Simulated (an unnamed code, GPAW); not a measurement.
# STM contrast on Li/Ag(110)

What would a tunnelling microscope show on Li/Ag(110)?

Calculated with GPAW 26.7.0 and the unnamed code; GPAW, PAW setups; slab in vacuum, in the first sound run; inputs show where later runs differ.

## 1. Starting point

The cell holds 6 atoms: 5 Ag and 1 Li. Cell: a = 4.090 Å, b = 2.892 Å, c = 21.793 Å, α = 90.0°, β = 90.0°, γ = 90.0°. Vacuum lies along c.

## 2. Relaxing the atoms

The atoms are relaxed first, since the surface dipole, and with it the work function, follows the positions of the outer layers. The lowest 3 atoms are held at bulk positions and keep their forces.

run.py

```python
import json
import numpy as np
from ase import Atoms
from ase.constraints import FixAtoms
from ase.optimize import BFGS
from gpaw import GPAW, PW

slab = Atoms(
    ['Ag', 'Ag', 'Ag', 'Ag', 'Ag', 'Li'],
    positions=[
        [0.00000, 0.00000, 7.00000],
        [2.04500, 1.44603, 8.44603],
        [0.00000, 0.00000, 9.89207],
        [2.04500, 1.44603, 11.33810],
        [0.00000, 0.00000, 12.78413],
        [2.04500, 0.00000, 14.79281]],
    cell=[[4.09, 0.0, 0.0], [0.0, 2.89207, 0.0], [0.0, 0.0, 21.79281]],
    pbc=[True, True, False])

slab.calc = GPAW(mode=PW(400), xc='PBE', kpts={'size': (8, 11, 1), 'gamma': True},
                 occupations={'name': 'fermi-dirac', 'width': 0.1}, nbands='300%',
                 convergence={'density': 0.0001}, maxiter=200,
                 poissonsolver={'dipolelayer': 'xy'},
                 symmetry={'tolerance': 1e-3, 'extra_ids': [1, 1, 1, 0, 0, 0]}, txt='slab.txt')
result = {}
slab.set_constraint(FixAtoms([0, 1, 2]))
path = []
opt = BFGS(slab, maxstep=0.2)
opt.attach(lambda: path.append((slab.get_potential_energy(), slab.positions.tolist(), slab.get_forces().tolist())))
result['relaxed'] = bool(opt.run(fmax=0.05, steps=30))
result['path'] = path
energy = slab.get_potential_energy()
fermi = slab.calc.get_fermi_level()
v = slab.calc.get_electrostatic_potential().mean((0, 1)) - fermi
n = slab.calc.get_pseudo_density().mean((0, 1))
L = slab.cell[2, 2]
z = np.arange(len(v)) * L / len(v)
low, high = slab.positions[:, 2].min(), slab.positions[:, 2].max()
below, above = np.interp([low - 4.8, high + 4.8], z, v)
slopes = [np.interp(x, z, np.gradient(v, z)) for x in (low - 4.8, high + 4.8)]
eps = np.array([[slab.calc.get_eigenvalues(k, s) for k in range(len(slab.calc.get_ibz_k_points()))]
                for s in range(slab.calc.get_number_of_spins())]) - fermi
top, bottom = eps[eps < 0].max(), eps[eps > 0].min()
dipole = slab.get_dipole_moment()[2]
print(f'energy {energy:.4f} eV, Fermi level {fermi:.4f} eV, dipole {dipole:.5f} e A')
print(f'potential 4.8 A off the faces, from the Fermi level: lower {below:.4f} eV, upper {above:.4f} eV')
print(f'slope of the potential there: lower {slopes[0]:.5f}, upper {slopes[1]:.5f} eV/A')
print(f'nearest levels on the mesh: {top:.4f} and {bottom:.4f} eV')
print('magnetic moment', round(slab.get_magnetic_moment(), 3))
result.update(energy=energy, fermi=fermi, dipole=dipole, below=below, above=above, slopes=slopes, edges=[top, bottom],
              z=z.tolist(), v=v.tolist(), n=n.tolist(), positions=slab.positions.tolist(),
              forces=slab.get_forces(apply_constraint=False).tolist(), moments=slab.get_magnetic_moments().tolist())
json.dump(result, open('result.json', 'w'))
```

Run with:

```console
$ OMP_NUM_THREADS=1 OPENBLAS_NUM_THREADS=1 python run.py
```

Output:

```text
Step          Energy          fmax
BFGS:    0      -14.890904        0.495544
BFGS:    1      -14.899224        0.485217
BFGS:    2      -15.011301        0.315819
BFGS:    3      -15.032805        0.230299
BFGS:    4      -15.034543        0.146373
BFGS:    5      -15.035337        0.155622
BFGS:    6      -15.024959        0.432184
BFGS:    7      -15.049819        0.143396
BFGS:    8      -15.050655        0.166072
BFGS:    9      -15.052874        0.193303
BFGS:   10      -15.055377        0.198905
BFGS:   11      -15.058210        0.163683
BFGS:   12      -15.059490        0.096777
BFGS:   13      -15.059983        0.075932
BFGS:   14      -15.060817        0.072734
BFGS:   15      -15.061434        0.051846
BFGS:   16      -15.062366        0.025827
energy -15.0328 eV, Fermi level 0.7072 eV, dipole 0.08239 e A
potential 4.8 A off the faces, from the Fermi level: lower 4.1903 eV, upper 2.9167 eV
slope of the potential there: lower -0.00033, upper 0.00328 eV/A
nearest levels on the mesh: -0.0375 and 0.0377 eV
magnetic moment 0.0
```

Run time: 44 min. Hardware: 1 thread of AMD EPYC 9R14 (Zen 4), shared host; peak memory 0.51 GiB.

Step by step:

```
step  energy less that of the first step (eV)  largest force (eV/Å)
   1                                   0.0000                0.4955
   2                                  -0.0084                0.4852
   3                                  -0.1229                0.3158
   4                                  -0.1459                0.2303
   5                                  -0.1474                0.1464
   6                                  -0.1482                0.1556
   7                                  -0.1376                0.4322
   8                                  -0.1626                0.1434
   9                                  -0.1634                0.1661
  10                                  -0.1658                0.1933
  11                                  -0.1685                0.1989
  12                                  -0.1716                0.1637
  13                                  -0.1730                0.0968
  14                                  -0.1735                0.0759
  15                                  -0.1744                0.0727
  16                                  -0.1749                0.0518
  17                                  -0.1758                0.0258
```

The atoms that moved most (Å):

```
atom     dx     dy      dz  length
 Li6  0.000  0.000  -0.443   0.443
 Ag4  0.000  0.000   0.112   0.112
 Ag5  0.000  0.000   0.083   0.083
```

The relaxed structure:

```xyz
6
Lattice="4.0900 0.0000 0.0000 0.0000 2.8921 0.0000 0.0000 0.0000 21.7928" Properties=species:S:1:pos:R:3
Ag    0.0000    0.0000    7.0000
Ag    2.0450    1.4460    8.4460
Ag    0.0000    0.0000    9.8921
Ag    2.0450    1.4460   11.4504
Ag    0.0000    0.0000   12.8671
Li    2.0450    0.0000   14.3501
```

This step gave:

```
dipole along the normal                    : 0.08239 e·Å
levels nearest the Fermi level on the mesh : -0.03747, 0.03767 eV from the Fermi level
upper work function                        : 2.917 eV
lower work function                        : 4.190 eV
```

The electrostatic potential energy of an electron (without an applied field's), less the Fermi level, planar mean oscillates, so the rows of the table below give means over windows of 1.5 Å about each position, cut where the curve ends. Its maxima inside the range that stand out by 2 % of the span (Å: eV): 1.6: 4.19, 7.7: -4.56, 9.1: -4.75, 10.7: -3.38, 12.1: -5.07, 13.9: -0.957. Its minima: 7.1: -11.3, 8.4: -11.8, 9.9: -11.8, 11.4: -11.8, 12.9: -11.8, 14.3: -1.63.

Table of electrostatic potential energy of an electron (without an applied field's), less the Fermi level, planar mean by z; means over each step:

```
z (Å)  electrostatic potential energy of an electron (without an applied field's), less the Fermi level, planar mean (eV)
 0.75                                                                                                                4.11
 2.25                                                                                                                4.19
 3.75                                                                                                                4.18
 5.25                                                                                                                3.64
 6.75                                                                                                               -5.98
 8.25                                                                                                               -8.05
 9.75                                                                                                               -7.94
11.25                                                                                                               -7.69
12.75                                                                                                               -7.92
14.25                                                                                                               -1.12
15.75                                                                                                                2.00
17.25                                                                                                                2.84
18.75                                                                                                                2.91
20.25                                                                                                                2.92
```

Pseudo valence density, planar mean against z:

z (Å), pseudo valence density, planar mean (e/Å³) and a bar:
```
     0.00       0.00 
     0.62       0.00 
     1.25       0.00 
     1.66       0.00 
     2.28       0.00 
     2.91       0.00 
     3.53       0.00 
     4.15       0.00 
     4.57       0.00 
     5.19       0.01 
     5.81       0.05 #
     6.43       0.42 ########
     7.06       1.58 #############################
     7.68       0.50 #########
     8.09       0.95 ##################
     8.72       1.16 ######################
     9.34       0.58 ###########
     9.96       1.58 #############################
    10.59       0.43 ########
    11.00       0.70 #############
    11.62       1.41 ##########################
    12.25       0.54 ##########
    12.87       1.62 ##############################
    13.49       0.38 #######
    13.91       0.13 ##
    14.53       0.04 #
    15.15       0.02 
    15.77       0.01 
    16.40       0.00 
    17.02       0.00 
    17.43       0.00 
    18.06       0.00 
    18.68       0.00 
    19.30       0.00 
    19.92       0.00 
    20.34       0.00 
    20.96       0.00 
    21.59       0.00
```

The relaxation lowered the energy of the cell by 0.176 eV (energies extrapolated to zero smearing; the optimiser's log prints free energies). The largest force left on a free atom is 0.026 eV/Å.

(Part 1 of 3 ends here.)

[Logs are printed without paths, hosts, clocks, repeated set-up lines and the standing remarks that a program may print on its own settings, such as how far it seeks lower states.]

[Hosts, paths, dates, database ids (printed as entryN), source tags and the programs' standing remarks are cut or masked in the printed files.]
